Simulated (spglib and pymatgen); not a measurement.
Space group P3m1 (No. 156); a = b = 3.830 Å, c = 6.066 Å, α = β = 90.00°, γ = 120.00°

```
atom  site  symmetry       x       y       z
----  ----  --------  ------  ------  ------
Lu      1b       3m.  0.3333  0.6667  0.0029
Cu      1c       3m.  0.6667  0.3333  0.3977
S       1c       3m.  0.6667  0.3333  0.7734
S       1a       3m.  0.0000  0.0000  0.2690
```

### Question
How many optical modes are there at Γ, of which symmetry, and which show in IR and Raman spectra?

### Answer
Point group 3m, 4 atoms in the primitive cell, 12 modes. Γ = 4A1 + 4E. Acoustic: A1 + E. IR active: 3A1 + 3E. Raman active: 3A1 + 3E. Silent: none. (Labels as in phonopy's character tables, standard setting.)

Structure: Materials Project mp-1001780, relaxed with DFT. By spglib and pymatgen, symprec 0.01 Å.
